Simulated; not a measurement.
# Band edges and screening of 1T-MTe₂ layers

How do lattice constant, gap, band edges against the vacuum and out-of-plane screening change with the metal?

**Method.** Plane waves with PAW datasets (the program's set soft_2), PBE with D3(BJ) or D4 dispersion as listed, spin-polarised where a moment is listed. Cell and atoms are relaxed, then single points with 18 Å of vacuum and a dipole correction give the bands along the symmetry path and the vacuum levels; the slope of the dipole p over the fields up to 0.1 V/Å along the normal (atoms held, so electronic screening alone; stronger fields, where run, are left out of the fit) is quoted as p/(ε₀AE), the thickness of a perfect conductor with the same dipole.

The runs side by side:

| layer | upper / lower face | dispersion | moment (μB a cell) | a (Å) | gap (eV) | ionisation energy (eV) | affinity (eV) | work function (eV) | vacuum step (eV) | outer atoms apart (Å) | equivalent conductor (Å) |
| --- | --- | --- | --- | --- | --- | --- | --- | --- | --- | --- | --- |
| 1T-CrTe2 | Te / Te | D3 | 2.4 | 3.63 | none | - | - | 5.02 | 0.00 | 3.35 | 6.07 |
| 1T-SiTe2 | Te / Te | D3 | - | 3.75 | none | - | - | 4.78 | 0.00 | 3.25 | 5.96 |
| 1T-PbTe2 | Te / Te | D3 | - | 3.88 | none | - | - | 5.10 | 0.00 | 4.37 | 7.07 |
| 1T-HfTe2 | Te / Te | D3 | - | 3.90 | none | - | - | 4.68 | 0.00 | 3.59 | 6.12 |
| 1T-PdTe2 | Te / Te | D3 | - | 3.96 | 0.13 | 4.48 | 4.35 | - | 0.00 | 2.82 | 5.62 |
| 1T-PtTe2 | Te / Te | D3 | - | 3.97 | 0.66 | 4.67 | 4.00 | - | 0.00 | 2.82 | 5.58 |
| 1T-SnTe2 | Te / Te | D3 | - | 4.07 | none | - | - | 5.01 | 0.00 | 3.58 | 6.18 |

**Answer.** The rows are sorted by lattice constant, from 3.63 Å (1T-CrTe2) to 4.07 Å (1T-SnTe2). 2 of the 7 layers have a gap over 0.05 eV, from 0.13 eV (1T-PdTe2) to 0.66 eV (1T-PtTe2). The equivalent conductor thickness less the distance between the outer atoms runs from +2.5 to +2.8 Å. Ionisation energies run from 4.48 eV (1T-PdTe2) to 4.67 eV (1T-PtTe2). The work functions of the gapless layers run from 4.68 eV (1T-HfTe2) to 5.10 eV (1T-PbTe2). 1T-CrTe2 keeps a moment.

**Limits.** PBE gaps usually lie under quasiparticle gaps, and spin-orbit coupling and excitons are left out. The layers are built from prototypes, and no phonons were run to test their stability; OH-capped layers and open-shell layers run without spin are not listed. In the rows with elements from Sb on, spin-orbit coupling can change gaps by tenths of an eV. Spin-polarised layers come from one ferromagnetic start in the smallest cell, without a Hubbard term, so a missing gap can be the functional's fault. The table is a selection: not every member that was run is listed.

Wall times in the study that this comes from, which may hold more runs than are used here (3 atoms, cutoff 420 eV), on shared hosts:

| run | level | formula | k-mesh | hardware | runs | wall time |
| --- | --- | --- | --- | --- | --- | --- |
| cell relaxation | PBE-D3(BJ), spin-polarised | CrTe2 | 12×12×1 | 2 threads of Intel Xeon Platinum 8488C (Sapphire Rapids) | 1 | 95 s |
| SCF, bands and DOS | PBE-D3(BJ), spin-polarised | CrTe2 | 18×18×1 | 2 threads of Intel Xeon Platinum 8488C (Sapphire Rapids) | 1 | 38 s |
| SCF and bands | PBE-D3(BJ), spin-polarised | CrTe2 | 18×18×1 | 2 threads of Intel Xeon Platinum 8488C (Sapphire Rapids) | 2 | 37 s each |
| cell relaxation | PBE-D3(BJ) | SiTe2 | 12×12×1 | 2 threads of Intel Xeon Platinum 8488C (Sapphire Rapids) | 1 | 47 s |
| SCF, bands and DOS | PBE-D3(BJ) | SiTe2 | 18×18×1 | 2 threads of Intel Xeon Platinum 8488C (Sapphire Rapids) | 1 | 15 s |
| SCF and bands | PBE-D3(BJ) | SiTe2 | 18×18×1 | 2 threads of Intel Xeon Platinum 8488C (Sapphire Rapids) | 2 | 15 to 16 s each |
| cell relaxation | PBE-D3(BJ) | Te2Pb | 12×12×1 | 2 threads of Intel Xeon at 2.70GHz | 1 | 3.1 min |
| SCF, bands and DOS | PBE-D3(BJ) | Te2Pb | 12×12×1 | 2 threads of Intel Xeon at 2.70GHz | 1 | 22 s |
| SCF and bands | PBE-D3(BJ) | Te2Pb | 12×12×1 | 2 threads of Intel Xeon at 2.70GHz | 2 | 23 to 25 s each |
| cell relaxation | PBE-D3(BJ) | HfTe2 | 12×12×1 | 2 threads of Arm Neoverse V1 | 1 | 72 s |
| SCF, bands and DOS | PBE-D3(BJ) | HfTe2 | 12×12×1 | 2 threads of Arm Neoverse V1 | 1 | 21 s |
| SCF and bands | PBE-D3(BJ) | HfTe2 | 12×12×1 | 2 threads of Arm Neoverse V1 | 2 | 22 s each |
| cell relaxation | PBE-D3(BJ) | Te2Pd | 12×12×1 | 2 threads of Arm Neoverse V2 | 1 | 55 s |
| SCF, bands and DOS | PBE-D3(BJ) | Te2Pd | 12×12×1 | 2 threads of Arm Neoverse V2 | 1 | 15 s |
| SCF and bands | PBE-D3(BJ) | Te2Pd | 12×12×1 | 2 threads of Arm Neoverse V2 | 2 | 17 s each |
| cell relaxation | PBE-D3(BJ) | Te2Pt | 12×12×1 | 2 threads of Intel Xeon Platinum 8559C (Emerald Rapids) | 1 | 33 s |
| SCF, bands and DOS | PBE-D3(BJ) | Te2Pt | 12×12×1 | 2 threads of Intel Xeon Platinum 8559C (Emerald Rapids) | 1 | 9.8 s |
| SCF and bands | PBE-D3(BJ) | Te2Pt | 12×12×1 | 2 threads of Intel Xeon Platinum 8559C (Emerald Rapids) | 2 | 9.9 to 10 s each |
| cell relaxation | PBE-D3(BJ) | SnTe2 | 12×12×1 | 2 threads of Arm Neoverse N1 | 1 | 1.8 min |
| SCF, bands and DOS | PBE-D3(BJ) | SnTe2 | 12×12×1 | 2 threads of Arm Neoverse N1 | 1 | 30 s |
| SCF and bands | PBE-D3(BJ) | SnTe2 | 12×12×1 | 2 threads of Arm Neoverse N1 | 2 | 29 s each |
